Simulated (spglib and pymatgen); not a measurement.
**Zr₅Ti₅Pb₆ in Amm2**

Space group Amm2 (No. 38); a = 5.6570 Å, b = 14.3014 Å, c = 8.5437 Å, α = β = γ = 90.00°

```
atom  site  symmetry       x       y       z
----  ----  --------  ------  ------  ------
Zr      4e       m..  0.5000  0.3821  0.3818
Zr      2a       mm2  0.0000  0.0000  0.7496
Zr      4d       m..  0.0000  0.1152  0.1115
Ti      8f         1  0.2505  0.3317  0.0019
Ti      2b       mm2  0.5000  0.5000  0.7605
Pb      2b       mm2  0.5000  0.5000  0.1003
Pb      4e       m..  0.5000  0.1947  0.2015
Pb      2a       mm2  0.0000  0.0000  0.3947
Pb      4d       m..  0.0000  0.2982  0.2986
```

All Ti atoms are moved by 0.15 Å along [111], the rest is kept.

Give the symmetry of the changed crystal and its independent sites.

Triclinic, point group 1 (order 1, from 4), Pearson symbol aP16. Geometry alone; nothing is said of energy. Sites in one of the equivalent settings:

Space group P1 (No. 1); a = 5.657 Å, b = c = 8.330 Å, α = 118.29°, β = γ = 90.00°

| atom | site | symmetry | x | y | z |
|---|---|---|---|---|---|
| Zr | 1a | 1 | 0.5000 | 0.0003 | 0.2361 |
| Zr | 1a | 1 | 0.5000 | 0.2361 | 0.0003 |
| Zr | 1a | 1 | 0.0000 | 0.2504 | 0.2504 |
| Zr | 1a | 1 | 0.0000 | 0.0037 | 0.7733 |
| Zr | 1a | 1 | 0.0000 | 0.7733 | 0.0037 |
| Ti | 1a | 1 | 0.2591 | 0.3128 | 0.6663 |
| Ti | 1a | 1 | 0.7580 | 0.6493 | 0.3298 |
| Ti | 1a | 1 | 0.7580 | 0.3128 | 0.6663 |
| Ti | 1a | 1 | 0.2591 | 0.6493 | 0.3298 |
| Ti | 1a | 1 | 0.5085 | 0.7225 | 0.7395 |
| Pb | 1a | 1 | 0.5000 | 0.3997 | 0.3997 |
| Pb | 1a | 1 | 0.5000 | 0.9932 | 0.6038 |
| Pb | 1a | 1 | 0.5000 | 0.6038 | 0.9932 |
| Pb | 1a | 1 | 0.0000 | 0.6053 | 0.6053 |
| Pb | 1a | 1 | 0.0000 | 0.9996 | 0.4032 |
| Pb | 1a | 1 | 0.0000 | 0.4032 | 0.9996 |

Coordinates from mp-1216998 of the Materials Project (computed, not measured). (spglib and pymatgen; tolerance 0.01 Å.)
